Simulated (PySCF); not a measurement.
Gas-phase reaction: 2 GeF₄ + 3 HF + 3 NH = 2 GeH₃F + 3 NF₃

Computed with PySCF (xtb for GFN2) and rigid-rotor harmonic-oscillator thermochemistry at 1 bar. † marks an energy on the PBE0/def2-TZVP geometry and frequencies; other levels use their own. MP2 and CCSD(T) freeze the core. 6-31G* has spherical d functions here. Open shells (unrestricted): NH (multiplicity 3); the rest are closed-shell singlets. GFN2 has no spin-polarisation term. Ge: all electrons, no relativistic terms. MP2 isn't extrapolated to the basis-set limit. CCSD(T) isn't extrapolated to the basis-set limit.

```tsv
level	ΔH°(298 K), kJ
CCSD(T)/def2-SVP†	1280
CCSD(T)/def2-TZVPP†	…
GFN2-xTB	-100
HF/6-31G*	…
M06-2X/def2-TZVP†	1322
MP2/def2-TZVPP†	…
PBE/def2-TZVP†	…
PBE0/def2-TZVP	1136
r2SCAN/def2-TZVP†	1138
ωB97M-V/def2-TZVP†	1158
ωB97X-V/def2-TZVP†	1122
```

Question: Fill in the missing entries.

Answer: 
- CCSD(T)/def2-TZVPP†, ΔH°(298 K), kJ: 1329
- HF/6-31G*, ΔH°(298 K), kJ: 1743
- MP2/def2-TZVPP†, ΔH°(298 K), kJ: 1387
- PBE/def2-TZVP†, ΔH°(298 K), kJ: 936
